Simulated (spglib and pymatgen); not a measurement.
# CrAuO2 in R-3m

Space group R-3m, hexagonal axes (No. 166); a = 3.0151 Å, b = 3.0151 Å, c = 18.3430 Å, α = 90.00°, β = 90.00°, γ = 120.00°

```json
[
 {"atom": "Cr", "site": "3b", "symmetry": "-3m", "x": "0.0000", "y": "0.0000", "z": "0.5000"},
 {"atom": "Au", "site": "3a", "symmetry": "-3m", "x": "0.0000", "y": "0.0000", "z": "0.0000"},
 {"atom": "O", "site": "6c", "symmetry": "3m", "x": "0.0000", "y": "0.0000", "z": "0.1133"}
]
```

Do the factor-group analysis of the Γ-point phonons.

Point group -3m, 4 atoms in the primitive cell, 12 modes. Γ = A1g + Eg + 3A2u + 3Eu. Acoustic: A2u + Eu. IR active: 2A2u + 2Eu. Raman active: A1g + Eg. Silent: none. (Labels as in phonopy's character tables, standard setting.)

Coordinates from mp-996996 of the Materials Project (computed, not measured). By spglib and pymatgen, symprec 0.01 Å.
